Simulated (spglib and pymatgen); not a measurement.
**LaMg2: a form to analyse**

```
LaMg2
1.0
    0.00000     4.39180     4.39180
    4.39180     0.00000     4.39180
    4.39180     4.39180     0.00000
La Mg
2 4
Cartesian
  2.19590   2.19590   2.19590
  0.00000   0.00000   0.00000
  3.29385   3.29385   5.48976
  3.29385   5.48976   3.29385
  5.48976   5.48976   5.48976
  5.48976   3.29385   3.29385
```

Problem. Compute the reciprocal basis b1, b2, b3 (a_i·b_j = 2π δ_ij).

Solution. rows in 1/Å:
```
-0.7153   0.7153   0.7153
 0.7153  -0.7153   0.7153
 0.7153   0.7153  -0.7153
```

Zone volume 1.464 Å⁻³.

Problem. How many irreducible k-points remain of a Γ-centred 10×10×10 mesh, with time reversal?

Solution. 47 of 1000.

The structure is the DFT-relaxed one (GGA, GGA+U or r2SCAN) of Materials Project entry mp-1909. By spglib and pymatgen, symprec 0.01 Å.
